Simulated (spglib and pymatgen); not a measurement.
## KPrGeSe4: one structure

An unreduced description of a crystal follows.

```
CELL_PARAMETERS angstrom
      6.97773     7.15459     0.00000
     -2.78140     0.00000     8.76507
      6.97773     0.00000     0.00000
ATOMIC_POSITIONS crystal
  Ge 0.33358 0.80735 0.01665
  Ge 0.83358 0.45313 0.96087
  K  0.86105 0.06722 0.45543
  K  0.36105 0.19326 0.46715
  Pr 0.36648 0.68253 0.43472
  Pr 0.86648 0.57795 0.47700
  Se 0.76807 0.70676 0.23117
  Se 0.10767 0.41896 0.48162
  Se 0.82924 0.28820 0.16558
  Se 0.59486 0.40196 0.94759
  Se 0.60767 0.84152 0.94772
  Se 0.09486 0.85852 0.50737
  Se 0.32924 0.97228 0.82062
  Se 0.26807 0.55372 0.87737
```

Q: Find the space group, the conventional cell and the occupied Wyckoff positions.

A: Monoclinic, point group 2, Pearson symbol mP14; the primitive cell holds 14 atoms. Sites, in one of the equivalent choices of origin:

Space group P2₁ (No. 4); a = 6.9777 Å, b = 7.1546 Å, c = 9.1958 Å, α = γ = 90.00°, β = 107.61°

```csv
atom,site,symmetry,x,y,z
K,2a,1,0.2559,0.9957,0.0630
Pr,2a,1,0.2289,0.0011,0.5523
Ge,2a,1,0.2221,0.4682,0.3229
Se,2a,1,0.0170,0.7423,0.2887
Se,2a,1,0.9701,0.2295,0.2717
Se,2a,1,0.4225,0.4639,0.1580
Se,2a,1,0.4269,0.4027,0.5765
```

Coordinates from mp-12012 of the Materials Project (computed, not measured). By spglib and pymatgen, symprec 0.01 Å.
